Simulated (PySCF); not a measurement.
Gas-phase reaction: 3 GaHCl2 ⇌ 2 GaCl + GaH3 + 2 Cl2

Computed with PySCF and rigid-rotor harmonic-oscillator thermochemistry at 1 bar. † marks an energy on the PBE0/def2-TZVP geometry and frequencies. MP2 freezes the core. All species are closed-shell singlets. Ga: all electrons, no relativistic terms. GaHCl2, GaH3: computed as isolated molecules; such fragments, hydroxides, amides, oligomers or adducts are transient or little studied in the gas. MP2 isn't extrapolated to the basis-set limit; its ΔH°(298 K) is 940.5 kJ in def2-SVP and 887.1 kJ in def2-TZVPP. The harmonic model lacks anharmonicity and excited electronic states, which grow with temperature; levels with a mode under 35 cm⁻¹ are left out.

ΔH° and ΔS° at 298 K: MP2/def2-SVP† 940 kJ, 244 J/K; MP2/def2-TZVPP† 887 kJ, 244 J/K; PBE0/def2-SVP† 857 kJ, 244 J/K; LDA/def2-TZVP† 810 kJ, 244 J/K; ωB97M-V/def2-TZVP† 790 kJ, 244 J/K.

Problem. With the heat capacities included, give log10 K (1 bar) at 1000, 1400, 1600, 1800, 2500 K from MP2/def2-SVP†, MP2/def2-TZVPP†, PBE0/def2-SVP†, LDA/def2-TZVP†, ωB97M-V/def2-TZVP†.

Solution. 
```json
[
 {"T (K)": "1000", "MP2/def2-SVP†": "-36.7", "MP2/def2-TZVPP†": "-34.0", "PBE0/def2-SVP†": "-32.4", "LDA/def2-TZVP†": "-29.9", "ωB97M-V/def2-TZVP†": "-28.9"},
 {"T (K)": "1400", "MP2/def2-SVP†": "-22.9", "MP2/def2-TZVPP†": "-20.9", "PBE0/def2-SVP†": "-19.8", "LDA/def2-TZVP†": "-18.0", "ωB97M-V/def2-TZVP†": "-17.3"},
 {"T (K)": "1600", "MP2/def2-SVP†": "-18.6", "MP2/def2-TZVPP†": "-16.8", "PBE0/def2-SVP†": "-15.9", "LDA/def2-TZVP†": "-14.3", "ωB97M-V/def2-TZVP†": "-13.7"},
 {"T (K)": "1800", "MP2/def2-SVP†": "-15.3", "MP2/def2-TZVPP†": "-13.7", "PBE0/def2-SVP†": "-12.8", "LDA/def2-TZVP†": "-11.5", "ωB97M-V/def2-TZVP†": "-10.9"},
 {"T (K)": "2500", "MP2/def2-SVP†": "-7.8", "MP2/def2-TZVPP†": "-6.7", "PBE0/def2-SVP†": "-6.1", "LDA/def2-TZVP†": "-5.1", "ωB97M-V/def2-TZVP†": "-4.7"}
]
```
